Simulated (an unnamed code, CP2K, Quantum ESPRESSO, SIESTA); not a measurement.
# Code comparison for ZrTi (P1, 2 atoms in the cell)

Self-consistent single point.

```xyz
2
Lattice="3.1119 0.0000 0.0000 0.0000 3.1119 0.0000 0.0000 0.0000 4.1978" Properties=species:S:1:pos:R:3 pbc="T T T"
Zr     1.5627     1.5573     2.1687
Ti    -0.0068    -0.0013    -0.0699
```

Shared settings, as the unnamed code writes them: kpoints.mp_grid.grid = 8 8 6; scf.occupations.method = gaussian; scf.occupations.width = 0.0073 Ry. Potentials and cutoffs stand in the table.

```
code                                                                                                                                      model  pressure (GPa)  largest force (eV/Å)       cutoff
----------------  -----------------------------------------------------------------------------------------------------------------------------  --------------  --------------------  -----------
CP2K                                                                 PBEsol, GPW, TZVP-MOLOPT-SR-GTH basis, GTH-PBE potentials (GTH_POTENTIALS)           -3.14                 0.621  grid 600 Ry
unnamed                                                                                                         PBEsol, PAW files made with PBE           -3.46                 0.601      default
Quantum ESPRESSO                                                                           PBEsol, GBRV 1.5 ultrasoft (PBESOL) pseudopotentials           -3.48                 0.602        50 Ry
SIESTA            GGA PBEsol, numerical atomic orbitals DZP, PseudoDojo PBEsol standard norm-conserving potentials (rewritten from UPF to PSML)           -5.01                 0.620  grid 350 Ry
```

On the unnamed code's run: spin polarisation is off.

The spread over the programs that give each value: pressure within 1.87 GPa; largest force within 0.020 eV/Å.

CP2K and SIESTA use small atom-centred bases, whose incompleteness enters pressures, forces and empty levels differently from a plane-wave cutoff. The unnamed code's pressure is given at a fixed set of plane waves, as the other plane-wave codes print theirs. In the pressure, SIESTA (by 1.54) lies more than 1 GPa from the median of the plane-wave programs.

The starting cell comes from a database of computed structures (which also holds hypothetical and non-ambient phases and stackings), without a prior relaxation at this level. Its atoms were displaced at random from the sites of space group no. 123.

Left out of this page: Elk (not drawn, or without a comparable value).

Keys are those of the unnamed code.
